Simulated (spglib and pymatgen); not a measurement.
Space group C2/m (No. 12); a = 9.2931 Å, b = 3.4720 Å, c = 6.7207 Å, α = 90.00°, β = 112.55°, γ = 90.00°

```csv
atom,site,symmetry,x,y,z
Mg,2c,2/m,0.5000,0.5000,0.5000
V,4i,m,0.1906,0.0000,0.1536
O,4i,m,0.1916,0.5000,0.0628
O,4i,m,0.0339,0.0000,0.2191
O,4i,m,0.3468,0.0000,0.3875
```

Problem. Treat the ions as point charges Mg +2, V +5, O -2: what are the Madelung potentials and the lattice sum per formula unit?

Solution. Ewald energy -458.58 eV per MgV2O6 (-44247 kJ/mol). Potentials: Mg (2c) -28.91 V, V (4i) -52.85 V, O (4i at 0.192, 0.500, 0.063) 32.99 V, O (4i at 0.034, 0.000, 0.219) 26.03 V, O (4i at 0.347, 0.000, 0.387) 23.71 V (zero of potential: the cell average). This is the point-charge term alone, without repulsion, polarisation or covalency.

Structure: Materials Project mp-1176494, relaxed with DFT. Analysis: spglib and pymatgen, 0.01 Å.
